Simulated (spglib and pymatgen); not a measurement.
```cif
data_Er2Ho6
_chemical_formula_sum 'Ho6 Er2'
_space_group_name_H-M_alt 'P63/mmc'
_space_group_IT_number 194
_space_group_name_Hall '-P 6c 2c'
_cell_length_a 7.21174
_cell_length_b 7.21174
_cell_length_c 5.53951
_cell_angle_alpha 90.000
_cell_angle_beta 90.000
_cell_angle_gamma 120.000
loop_
_atom_site_label
_atom_site_type_symbol
_atom_site_symmetry_multiplicity
_atom_site_Wyckoff_symbol
_atom_site_fract_x
_atom_site_fract_y
_atom_site_fract_z
_atom_site_occupancy
Ho1 Ho 6 h 0.16691 0.33382 0.25000 1
Er1 Er 2 d 0.66667 0.33333 0.25000 1
```

### Question
What layers does a cut along (101) meet, and what is the surface unit cell?

### Answer
Surface mesh 7.212 Å × 9.094 Å, angle 113.4°, area 60.21 Å². The stacking repeats (up to a lateral shift) every 4.144 Å. Layers (atoms within 0.1 Å grouped), per mesh:

```
layer  height (Å)  atoms  gap to next (Å)
-----  ----------  -----  ---------------
1            0.00    Ho2             0.69
2            0.69    Ho2             1.38
3            2.07  Ho Er             0.69
4            2.76  Er Ho             1.38
```

Coordinates from mp-1184718 of the Materials Project (computed, not measured). By spglib and pymatgen, symprec 0.01 Å.
